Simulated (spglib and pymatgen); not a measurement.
Simulated powder pattern, Cu Kα1, λ = 1.54056 Å (kinematic, ideal powder, no thermal factors, no anomalous dispersion; the 14 strongest lines at most, above 1 %, up to 2θ = 90°):

| 2θ (°) | I/Imax (%) |
|---|---|
| 21.21 | 17 |
| 25.70 | 40 |
| 34.62 | 19 |
| 40.04 | 100 |
| 40.72 | 97 |
| 46.58 | 65 |
| 47.77 | 31 |
| 60.87 | 12 |
| 68.93 | 51 |
| 81.49 | 25 |
| 82.82 | 25 |
| 83.70 | 12 |
| 84.14 | 12 |
| 88.19 | 11 |

Q: To which candidate does the pattern belong?
A. VPt3, I4/mmm (No. 139), a = b = 3.8695 Å, c = 7.8941 Å, α = β = γ = 90.00°
B. VPt3, Pm-3m (No. 221), a = b = c = 3.9012 Å, α = β = γ = 90.00°
C. VPt, P4/mmm (No. 123), a = b = 2.6863 Å, c = 3.8926 Å, α = β = γ = 90.00°
D. VPt2, Immm (No. 71), a = 2.7222 Å, b = 3.8048 Å, c = 8.3691 Å, α = β = γ = 90.00°

A: D, VPt2, Immm (No. 71), a = 2.7222 Å, b = 3.8048 Å, c = 8.3691 Å, α = β = γ = 90.00°

Other candidates: VPt3, DFT-relaxed, Materials Project mp-372; VPt3, DFT-relaxed, Materials Project mp-2705; VPt, DFT-relaxed, Materials Project mp-2678.

The structure is the DFT-relaxed one (GGA, GGA+U or r2SCAN) of Materials Project entry mp-12108. Worked out with spglib and pymatgen to 0.01 Å.
